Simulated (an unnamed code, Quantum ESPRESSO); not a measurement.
# Nb(100) under a row of overlayers, part 6 of 7

Which overlayers raise and which lower the work function of Nb(100), and does electronegativity predict it?

Quantum ESPRESSO 7.5; plane-wave DFT, LDA, GBRV ultrasoft pseudopotentials; geometry by the unnamed code with PAW datasets.

So far. Step 8 (Geometry from the unnamed code, Sn overlayer): The relaxation lowers the energy by 13 meV an atom. Held were the atoms numbered 1, 2 and 3; the forces quoted are those on the free ones. Step 9 (SCF with pw.x, Sn overlayer): More iterations help only where the error still falls; otherwise the mixing, the start or the set-up has to change.

### Step 10. Relaxation with the unnamed code, Pb overlayer

Level of this step: plane-wave DFT, PBE, unnamed-code PAW (unnamed code).

System of this step: Nb(100), 5 layers, one monolayer of Pb on hollow sites. The cell holds 6 atoms: 5 Nb and 1 Pb. Its edges and angles: a = 3.300 Å, b = 3.300 Å, c = 25.600 Å, α = 90.0°, β = 90.0°, γ = 90.0°. It derives from Nb. Vacuum lies along c.

Input file input.yaml:

```yaml
crystal:
  lattice:
    - [3.3, 0.0, 0.0]
    - [0.0, 3.3, 0.0]
    - [0.0, 0.0, 25.6]
  atoms:
    - { symbol: Nb, position: [0.0, 0.0, 0.32421875] }
    - { symbol: Nb, position: [0.5, 0.5, 0.388671875] }
    - { symbol: Nb, position: [0.0, 0.0, 0.453125] }
    - { symbol: Nb, position: [0.5, 0.5, 0.517578125] }
    - { symbol: Nb, position: [0.0, 0.0, 0.58203125] }
    - { symbol: Pb, position: [0.5, 0.5, 0.6617512954] }
kpoints:
  mp_grid: { grid: [8, 8, 1] }
hamiltonian:
  xc: pbe
scf:
  occupations: { method: fermi_dirac, width: 0.1 }
  convergence: { dr2_threshold: 1.0e-08 }
efield:
  axis: 3
  dipole_correction: true
  ramp_position: 0.97
  ramp_width: 0.04
relax:
  f_tol: 0.01
  constraints: [{ sites: [0, 1, 2] }]
output:
  write_potential: true
  write_density: true
  volumetric_format: npy
```

Started as:

```bash
$ dft run input.yaml --threads 4 --pin off --max-ram 8192MiB --backend cpu --events-out ev --progress --plain --runs-dir out
```

Numbers of over 12 decimals in the logs are rounded to 6 here.

The program printed:

```text
[...]
Crystal: 6 atoms, lattice volume = 278.784 Å³
Basis set: ecut = 420 eV, 5549 PW (Γ), exchange–correlation on 48×48×360 points (8 copies of the dense FFT grid, shifted against one another)
Bands: 48, of which v1, the nominal top of the filled ones, is band 40 counted from 1 (39 counted from 0)
Symmetry: 8 space group operations
[...]
F+E_penalty+E_count = -34665.53217692 eV   max|allowed force component| = 1.477e-3 eV/Å
  atoms:
    - { symbol: Nb, position: [0.0, 0.0, 0.32421875] }
    - { symbol: Nb, position: [0.5, 0.5, 0.388672] }
    - { symbol: Nb, position: [0.0, 0.0, 0.453125] }
    - { symbol: Nb, position: [0.5, 0.5, 0.518469] }
    - { symbol: Nb, position: [0, 0.0, 0.577513] }
    - { symbol: Pb, position: [0.5, 0.5, 0.660949] }
[key lines of the parts left out:]
SCF converged after 6 iterations
Free energy (F): -34665.532177 eV
Fermi energy:    4.824455 eV
Dipole field:    D = -0.017030 V/Å  (p = -0.026238 e·Å, saw-weighted, corrected)
Work function:   Φ+ = 4.1476 eV   Φ− = 3.7117 eV
```

It took 21 s on 4 threads of Arm Neoverse V2, shared host; peak memory 0.69 GiB.

The steps of the relaxation:

| step | energy less that of the first step (eV) | largest force component (eV/Å) |
| --- | --- | --- |
| 1 | 0.0000 | 0.9077 |
| 2 | -0.0083 | 0.8804 |
| 3 | -0.0600 | 0.0405 |
| 4 | -0.0602 | 0.0217 |
| 5 | -0.0602 | 0.0015 |

The atoms that moved most (Å):

| atom | dx | dy | dz | length |
| --- | --- | --- | --- | --- |
| Nb5 | 0.000 | 0.000 | -0.116 | 0.116 |
| Nb4 | 0.000 | 0.000 | 0.023 | 0.023 |
| Pb6 | 0.000 | 0.000 | -0.021 | 0.021 |

The relaxed structure:

```xyz
6
Lattice="3.3000 0.0000 0.0000 0.0000 3.3000 0.0000 0.0000 0.0000 25.6000" Properties=species:S:1:pos:R:3
Nb    0.0000    0.0000    8.3000
Nb    1.6500    1.6500    9.9500
Nb    0.0000    0.0000   11.6000
Nb    1.6500    1.6500   13.2728
Nb    0.0000    0.0000   14.7843
Pb    1.6500    1.6500   16.9203
```

The relaxation lowers the energy by 10 meV an atom. Held were the atoms numbered 1, 2 and 3; the forces quoted are those on the free ones.

Read from the output:

| Item | Value |
| --- | --- |
| free energy | -34665.5322 eV |
| energy at zero smearing | -34665.4035 eV |
| smearing term TS | 0.2573 eV |
| Fermi energy | 4.824 eV |
| work function of the upper face | 4.148 eV |
| dipole along the normal | -0.02624 e·Å |

### Step 11. SCF with pw.x, Pb overlayer

Level of this step: plane-wave DFT, LDA, GBRV ultrasoft pseudopotentials (Quantum ESPRESSO 7.5).

Input file Pb.esm.in:

```
&control
  prefix = 'Pb.esm'
  outdir = './out'
  pseudo_dir = './pseudo'
  calculation = 'scf'
  tprnfor = .true.
/
&system
  ibrav = 0
  nat = 6
  ntyp = 2
  ecutwfc = 40
  ecutrho = 200
  occupations = 'smearing'
  smearing = 'mv'
  degauss = 0.02
  assume_isolated = 'esm'
  esm_bc = 'bc1'
/
&electrons
  conv_thr = 1e-07
  mixing_beta = 0.4
  electron_maxstep = 120
  mixing_mode = 'local-TF'
/
ATOMIC_SPECIES
  Nb  92.9064  nb_lda_v1.uspp.F.UPF
  Pb  207.2000  pb_lda_v1.uspp.F.UPF
CELL_PARAMETERS angstrom
  3.30000000000000 0.00000000000000 0.00000000000000
  0.00000000000000 3.30000000000000 0.00000000000000
  0.00000000000000 0.00000000000000 25.60000000000000
ATOMIC_POSITIONS crystal
  Nb  0.000000000000 0.000000000000 -0.168365307050
  Nb  0.500000000000 0.500000000000 -0.103912182050
  Nb  0.000000000000 0.000000000000 -0.039459057050
  Nb  0.500000000000 0.500000000000 0.025885311053
  Nb  -0.000000000000 0.000000000000 0.084928648902
  Pb  0.500000000000 0.500000000000 0.168365307050
K_POINTS automatic
  8 8 1 0 0 0
```

Started as:

```bash
$ OMP_NUM_THREADS=1 mpirun -n 4 pw.x -nk 4 -in Pb.esm.in > Pb.esm.out
```

The program printed:

```text
[banner, memory and clock lines left out]
Program PWSCF v.7.5 starts

          URL

     Message from routine setup:
     using ibrav=0 with symmetry is DISCOURAGED, use correct ibrav instead

     G-vector sticks info

     bravais-lattice index     =            0
     lattice parameter (alat)  =       6.2361  a.u.
     unit-cell volume          =    1881.3277 (a.u.)^3
     number of atoms/cell      =            6
     number of atomic types    =            2
     number of electrons       =        79.00
     number of Kohn-Sham states=           48
     kinetic-energy cutoff     =      40.0000  Ry
     charge density cutoff     =     200.0000  Ry
     scf convergence threshold =      1.0E-07
     mixing beta               =       0.4000
     number of iterations used =            8  local-TF  mixing
     Exchange-correlation= SLA  PZ   NOGX NOGC
                           (   1   1   0   0   0   0   0)

     Effective Screening Medium Method
     Boundary Conditions: Vacuum-Slab-Vacuum
     total charge in unit cell        =   0.0000
     grid points for fit at edges     =        4

     celldm(1)=   6.236096  celldm(2)=   0.000000  celldm(3)=   0.000000
     celldm(4)=   0.000000  celldm(5)=   0.000000  celldm(6)=   0.000000

     crystal axes: (cart. coord. in units of alat)
               a(1) = (   1.000000   0.000000   0.000000 )
               a(2) = (   0.000000   1.000000   0.000000 )
               a(3) = (   0.000000   0.000000   7.757576 )

     reciprocal axes: (cart. coord. in units 2 pi/alat)
               b(1) = (  1.000000  0.000000  0.000000 )
               b(2) = (  0.000000  1.000000  0.000000 )
               b(3) = (  0.000000  0.000000  0.128906 )

     PseudoPot. # 1 for Nb read from file:
     ./pseudo/nb_lda_v1.uspp.F.UPF
     Pseudo is Ultrasoft + core correction, Zval = 13.0
     Generated by new atomic code, or converted to UPF format
     Using radial grid of  887 points,  6 beta functions with:
                l(1) =   0
                l(2) =   0
                l(3) =   1
                l(4) =   1
                l(5) =   2
                l(6) =   2
     Q(r) pseudized with  6 coefficients,  rinner =    1.000   1.000   1.000
                                                       1.000   1.000

     PseudoPot. # 2 for Pb read from file:
     ./pseudo/pb_lda_v1.uspp.F.UPF
     Pseudo is Ultrasoft + core correction, Zval = 14.0
     Generated by new atomic code, or converted to UPF format
     Using radial grid of  899 points,  6 beta functions with:
                l(1) =   0
                l(2) =   0
                l(3) =   1
                l(4) =   1
                l(5) =   2
                l(6) =   2
     Q(r) pseudized with  6 coefficients,  rinner =    1.000   1.000   1.000
                                                       1.000   1.000

     atomic species   valence    mass     pseudopotential
     Nb               13.00    92.90640     Nb( 1.00)
     Pb               14.00   207.20000     Pb( 1.00)

      8 Sym. Ops. (no inversion) found

   Cartesian axes

     site n.     atom                  positions (alat units)
         1        Nb     tau(   1) = (   0.0000000   0.0000000  -1.3061066  )
         2        Nb     tau(   2) = (   0.5000000   0.5000000  -0.8061066  )
         3        Nb     tau(   3) = (   0.0000000   0.0000000  -0.3061066  )
         4        Nb     tau(   4) = (   0.5000000   0.5000000   0.2008073  )
         5        Nb     tau(   5) = (   0.0000000   0.0000000   0.6588404  )
         6        Pb     tau(   6) = (   0.5000000   0.5000000   1.3061066  )

     number of k points=    15  Marzari-Vanderbilt smearing, width (Ry)=  0.0200
                       cart. coord. in units 2pi/alat
        k(    1) = (   0.0000000   0.0000000   0.0000000), wk =   0.0312500
        k(    2) = (   0.0000000   0.1250000   0.0000000), wk =   0.1250000
        k(    3) = (   0.0000000   0.2500000   0.0000000), wk =   0.1250000
        k(    4) = (   0.0000000   0.3750000   0.0000000), wk =   0.1250000
        k(    5) = (   0.0000000  -0.5000000   0.0000000), wk =   0.0625000
        k(    6) = (   0.1250000   0.1250000   0.0000000), wk =   0.1250000
        k(    7) = (   0.1250000   0.2500000   0.0000000), wk =   0.2500000
        k(    8) = (   0.1250000   0.3750000   0.0000000), wk =   0.2500000
        k(    9) = (   0.1250000  -0.5000000   0.0000000), wk =   0.1250000
        k(   10) = (   0.2500000   0.2500000   0.0000000), wk =   0.1250000
        k(   11) = (   0.2500000   0.3750000   0.0000000), wk =   0.2500000
        k(   12) = (   0.2500000  -0.5000000   0.0000000), wk =   0.1250000
        k(   13) = (   0.3750000   0.3750000   0.0000000), wk =   0.1250000
        k(   14) = (   0.3750000  -0.5000000   0.0000000), wk =   0.1250000
        k(   15) = (  -0.5000000  -0.5000000   0.0000000), wk =   0.0312500

     Dense  grid:    89773 G-vectors     FFT dimensions: (  30,  30, 225)

     Smooth grid:    64403 G-vectors     FFT dimensions: (  25,  25, 200)

     Check: negative core charge=   -0.000004

     Initial potential from superposition of free atoms

     starting charge      78.9874, renormalised to      79.0000

     negative rho (up, down):  1.933E-02 0.000E+00
     Starting wfcs are   74 randomized atomic wfcs

     Self-consistent Calculation

     iteration #  1     ecut=    40.00 Ry     beta= 0.40
     Davidson diagonalization with overlap
     ethr =  1.00E-02,  avg # of iterations =  1.3

     negative rho (up, down):  1.678E-02 0.000E+00

     total energy              =    -754.25436056 Ry
     estimated scf accuracy    <       4.43758016 Ry

     iteration #  2     ecut=    40.00 Ry     beta= 0.40
     Davidson diagonalization with overlap
     ethr =  5.62E-03,  avg # of iterations =  1.0

     negative rho (up, down):  1.462E-02 0.000E+00

     total energy              =    -754.01947898 Ry
     estimated scf accuracy    <       2.04924878 Ry

     iteration #  3     ecut=    40.00 Ry     beta= 0.40
     Davidson diagonalization with overlap
     ethr =  2.59E-03,  avg # of iterations =  1.3

     negative rho (up, down):  1.453E-02 0.000E+00

     total energy              =    -754.27046088 Ry
     estimated scf accuracy    <       1.98117954 Ry

     iteration #  4     ecut=    40.00 Ry     beta= 0.40
     Davidson diagonalization with overlap
     ethr =  2.51E-03,  avg # of iterations =  1.0

     negative rho (up, down):  1.443E-02 0.000E+00

     total energy              =    -754.22616966 Ry
     estimated scf accuracy    <       3.03325769 Ry

[...]
-6.0553  -5.2132  -5.1484  -5.0270  -4.8360  -4.4048  -4.3457  -4.3082
    -4.0532  -3.8969  -3.0397  -2.8001  -2.5600  -2.5536  -2.2409  -1.9753

          k = 0.0000 0.3750 0.0000 (  8080 PWs)   bands (ev):

   -59.0948 -58.6778 -58.4180 -58.3364 -58.1979 -35.4314 -35.4148 -35.2037
   -35.1778 -35.0614 -34.8689 -34.7494 -34.7168 -34.4938 -34.3548 -34.3251
   -34.2941 -34.1822 -34.0329 -34.0005 -20.8950 -20.7485 -20.6820 -20.5951
   -20.5613 -12.8932  -7.8708  -7.8333  -7.5572  -7.1183  -6.7716  -6.5997
    -5.8141  -5.6017  -5.5016  -5.0979  -4.8081  -4.6995  -4.4832  -4.4281
    -3.8163  -3.6206  -3.2238  -2.7204  -2.5457  -2.3374  -2.0993  -1.8174

          k = 0.0000-0.5000 0.0000 (  8084 PWs)   bands (ev):

   -59.0898 -58.6682 -58.3797 -58.3633 -58.2103 -35.4579 -35.4517 -35.2331
   -35.2158 -35.0463 -34.9067 -34.7523 -34.6788 -34.4036 -34.3896 -34.3581
   -34.2802 -34.2479 -34.0234 -34.0077 -20.8844 -20.7723 -20.7017 -20.5933
   -20.5082 -12.3733  -8.2253  -7.8208  -7.6707  -7.1195  -6.7225  -6.0180
    -5.7408  -5.6971  -5.6475  -5.2463  -4.9007  -4.7644  -4.7035  -4.0249
    -3.9450  -3.4720  -3.2516  -2.4883  -2.1923  -2.1523  -1.7975  -1.7903

          k = 0.1250 0.1250 0.0000 (  8061 PWs)   bands (ev):

   -59.1140 -58.7147 -58.4808 -58.3109 -58.1567 -35.3461 -35.1922 -35.1897
   -35.0361 -34.9542 -34.9525 -34.7391 -34.6980 -34.6566 -34.3627 -34.2965
   -34.2515 -34.0704 -34.0231 -33.9729 -20.9513 -20.7521 -20.6300 -20.6271
   -20.6065 -14.1154  -9.1500  -8.0439  -7.3988  -7.3613  -7.0420  -6.7538
    -6.6784  -5.6179  -4.9730  -4.6933  -4.6294  -4.4364  -4.1847  -4.0500
    -3.9635  -3.7721  -3.4714  -2.8165  -2.6804  -2.3156  -1.9994  -1.7245

          k = 0.1250 0.2500 0.0000 (  8046 PWs)   bands (ev):

   -59.1029 -58.6945 -58.4523 -58.3188 -58.1753 -35.3699 -35.3043 -35.1660
   -35.1057 -35.0595 -34.9130 -34.7677 -34.7322 -34.6226 -34.3701 -34.2957
   -34.2713 -34.0978 -34.0303 -33.9996 -20.8696 -20.6902 -20.6753 -20.6563
   -20.6235 -13.5392  -8.4123  -7.5484  -7.0526  -6.9609  -6.7939  -6.6992
    -6.0256  -5.4216  -5.3360  -5.2504  -4.9533  -4.8252  -4.6362  -4.2881
    -4.1031  -3.8403  -3.4037  -3.0531  -2.7581  -2.2240  -1.8041  -1.7167

          k = 0.1250 0.3750 0.0000 (  8037 PWs)   bands (ev):

   -59.0917 -58.6739 -58.4118 -58.3359 -58.1970 -35.4128 -35.4011 -35.1900
   -35.1683 -35.1131 -34.9236 -34.7751 -34.7409 -34.5579 -34.3806 -34.3459
   -34.2494 -34.1367 -34.0394 -34.0285 -20.8303 -20.7457 -20.7091 -20.6188
   -20.5581 -12.7083  -7.6405  -7.5246  -7.2883  -6.8620  -6.5514  -6.4800
    -5.9613  -5.7713  -5.5874  -5.2689  -5.0511  -4.6235  -4.5572  -4.2158
    -4.1044  -3.9447  -3.5199  -3.0856  -2.4027  -2.3201  -1.7099  -1.6397

          k = 0.1250-0.5000 0.0000 (  8044 PWs)   bands (ev):

   -59.0871 -58.6653 -58.3768 -58.3603 -58.2072 -35.4406 -35.4330 -35.2135
   -35.2066 -35.0972 -34.9702 -34.7520 -34.7353 -34.5085 -34.4074 -34.3523
   -34.2412 -34.1750 -34.0391 -34.0381 -20.8200 -20.7693 -20.7299 -20.6168
   -20.5040 -12.1936  -7.9872  -7.5160  -7.4287  -6.9055  -6.5441  -5.9566
    -5.9557  -5.7596  -5.7518  -5.4779  -5.4443  -4.4108  -4.2550  -4.1554
    -3.9271  -3.5841  -3.3069  -3.2933  -2.3189  -2.1106  -1.6530  -1.4797

          k = 0.2500 0.2500 0.0000 (  8017 PWs)   bands (ev):

   -59.0936 -58.6796 -58.4282 -58.3237 -58.1845 -35.3646 -35.3007 -35.2500
   -35.0991 -35.0855 -34.9869 -34.8158 -34.7545 -34.7029 -34.3909 -34.3005
   -34.2381 -34.1073 -34.0872 -33.9900 -20.7317 -20.7184 -20.6844 -20.6765
   -20.6532 -12.9772  -7.8359  -6.8636  -6.7051  -6.4150  -6.2259  -6.0970
    -5.9445  -5.6793  -5.6750  -5.4462  -5.3770  -5.1845  -5.0657  -4.9805
    -3.9667  -3.9400  -3.6679  -3.1411  -2.6351  -2.2469  -1.6204  -1.3614

          k = 0.2500 0.3750 0.0000 (  8012 PWs)   bands (ev):

   -59.0843 -58.6645 -58.3955 -58.3360 -58.1950 -35.3892 -35.3809 -35.2256
   -35.1708 -35.1429 -34.9992 -34.8721 -34.7738 -34.6539 -34.3995 -34.3632
   -34.2126 -34.1329 -34.1042 -34.0155 -20.7742 -20.7391 -20.6848 -20.6667
   -20.5472 -12.1655  -7.3508  -6.8553  -6.6893  -6.6381  -6.3478  -6.0913
    -5.9699  -5.7258  -5.5367  -5.4819  -5.1518  -5.1161  -4.9589  -4.5959
    -4.0878  -3.8545  -3.5132  -3.3977  -2.4410  -1.8816  -1.5963  -1.1788

          k = 0.2500-0.5000 0.0000 (  8036 PWs)   bands (ev):

   -59.0805 -58.6582 -58.3695 -58.3531 -58.1997 -35.4198 -35.4025 -35.2102
   -35.1875 -35.1792 -35.0597 -34.8447 -34.7689 -34.5782 -34.4472 -34.4084
   -34.1977 -34.1546 -34.0748 -34.0512 -20.7972 -20.7621 -20.6810 -20.6628
   -20.4870 -11.6632  -7.5200  -6.9732  -6.9703  -6.7724  -6.4609  -6.1157
    -5.9770  -5.8839  -5.7642  -5.5278  -4.9086  -4.7359  -4.6568  -4.0726
    -4.0017  -3.7374  -3.5939  -3.0245  -2.2678  -1.7293  -1.2844  -1.1616

          k = 0.3750 0.3750 0.0000 (  8017 PWs)   bands (ev):

   -59.0769 -58.6550 -58.3751 -58.3399 -58.1930 -35.4116 -35.4077 -35.2436
   -35.2154 -35.1962 -34.9712 -34.8881 -34.8480 -34.6301 -34.4508 -34.3479
   -34.3127 -34.2010 -34.0723 -34.0065 -20.8370 -20.7333 -20.7314 -20.5712
   -20.4863 -11.3767  -7.3909  -7.2117  -6.5459  -6.2134  -6.1852  -6.1612
    -5.8737  -5.6843  -5.5851  -5.4481  -5.2878  -5.0565  -4.9611  -4.4629
    -4.3537  -3.1271  -3.0848  -2.8123  -2.2471  -1.6493  -1.4983  -1.3530

          k = 0.3750-0.5000 0.0000 (  8018 PWs)   bands (ev):

   -59.0738 -58.6511 -58.3623 -58.3459 -58.1923 -35.4381 -35.4279 -35.2439
   -35.2385 -35.2272 -34.9711 -34.8667 -34.8450 -34.5480 -34.4947 -34.4463
   -34.2828 -34.2670 -34.0312 -34.0253 -20.8627 -20.7551 -20.7297 -20.5608
   -20.4284 -10.8869  -7.4751  -7.3827  -6.7725  -6.4800  -6.1295  -6.0411
    -5.9627  -5.8137  -5.7561  -5.7186  -5.3998  -4.9633  -4.5580  -4.0646
    -3.9148  -2.8621  -2.7487  -2.2447  -2.1091  -1.2863  -1.1244  -0.9181

          k =-0.5000-0.5000 0.0000 (  8040 PWs)   bands (ev):

   -59.0711 -58.6482 -58.3593 -58.3429 -58.1892 -35.4582 -35.4582 -35.2680
   -35.2680 -35.2239 -34.8857 -34.8857 -34.8522 -34.5644 -34.4909 -34.3889
   -34.3672 -34.3672 -34.0131 -34.0131 -20.8894 -20.7523 -20.7523 -20.5402
   -20.3795 -10.4051  -7.5639  -7.5038  -6.5502  -6.5502  -6.3186  -6.3182
    -6.0459  -6.0459  -5.6969  -5.6969  -5.5698  -4.8166  -4.8166  -3.5605
    -3.5604  -2.4145  -2.0336  -1.6706  -1.6693  -0.9037  -0.7600  -0.5500

     the Fermi energy is    -4.2138 ev

!    total energy              =    -754.27422654 Ry
     estimated scf accuracy    <       0.00000003 Ry
     smearing contrib. (-TS)   =      -0.00046243 Ry
     internal energy E=F+TS    =    -754.27376411 Ry

     The total energy is F=E-TS. E is the sum of the following terms:
     one-electron contribution =   12859.83001524 Ry
     hartree contribution      =   -6445.64556600 Ry
     xc contribution           =    -154.47617099 Ry
     ewald contribution        =   -7013.98204236 Ry

     convergence has been achieved in  41 iterations

     negative rho (up, down):  2.097E-02 0.000E+00

     Forces acting on atoms (cartesian axes, Ry/au):

     atom    1 type  1   force =     0.00000000    0.00000000    0.07387693
     atom    2 type  1   force =     0.00000000    0.00000000   -0.04651080
     atom    3 type  1   force =     0.00000000    0.00000000   -0.00017658
     atom    4 type  1   force =     0.00000000    0.00000000    0.00245515
     atom    5 type  1   force =     0.00000000    0.00000000   -0.01089627
     atom    6 type  2   force =     0.00000000    0.00000000   -0.01887370

     Total force =     0.090011     Total SCF correction =     0.000529

     XML data file, charge density, pseudopotentials, collected wavefunctions

Note: The following floating-point exceptions are signalling: IEEE_DIVIDE_BY_ZERO IEEE_UNDERFLOW_FLAG
Note: The following floating-point exceptions are signalling: IEEE_DIVIDE_BY_ZERO IEEE_UNDERFLOW_FLAG
Note: The following floating-point exceptions are signalling: IEEE_DIVIDE_BY_ZERO IEEE_UNDERFLOW_FLAG
Note: The following floating-point exceptions are signalling: IEEE_DIVIDE_BY_ZERO IEEE_UNDERFLOW_FLAG
```

Hardware: 4 MPI ranks.

Numbers from this step:

- free energy: -10262.4237 eV
- Fermi energy: -4.214 eV
- vacuum line at the lower end of the cell, over the Fermi level: 3.962 eV
- vacuum line at the upper end of the cell, over the Fermi level: 4.466 eV

The potential energy, planar mean oscillates, so the rows of the table below give means over windows of 1.71 Å about each position, cut where the curve ends. Its maxima inside the range that stand out by 2 % of the span (Å: eV): -3.5: -6.40, -1.8: -6.39, -0.1: -6.15, 1.4: -8.80, 3.2: -2.07. Its minima: -4.3: -21.4, -2.6: -21.0, -1.0: -21.1, 0.7: -21.1, 2.2: -21.4, 4.3: -15.1.

Electrostatic potential energy of an electron; zero at the Fermi level. Table of potential energy, planar mean by z; means over each step:

| z (Å) | potential energy, planar mean (eV) |
| --- | --- |
| -11.88 | 3.96 |
| -10.18 | 3.96 |
| -8.47 | 3.95 |
| -6.76 | 3.60 |
| -5.05 | -7.24 |
| -3.34 | -13.9 |
| -1.63 | -13.9 |
| 0.08 | -13.5 |
| 1.79 | -15.0 |
| 3.50 | -7.71 |
| 5.21 | -3.34 |
| 6.92 | 4.33 |
| 8.63 | 4.46 |
| 10.34 | 4.47 |
| 12.05 | 4.47 |

The covered face stands at 4.47 eV against 3.86 eV when clean.

Inside the slab this potential holds the local part of the pseudopotentials, which can be repulsive at the nuclei; only its value in the vacuum has a meaning of its own.

(Continued in part 7 of 7.)

[Logs are printed without paths, hosts, clocks, repeated set-up lines and the standing remarks that a program may print on its own settings, such as how far it seeks lower states.]

[Hosts, paths, dates, database ids (printed as entryN), source tags and the programs' standing remarks are cut or masked in the printed files.]

[Maps of the electrostatic potential energy from the unnamed code leave out the sawtooth potential of an applied field or a dipole correction, so their vacuum need not be flat; planar profiles and work functions include it.]
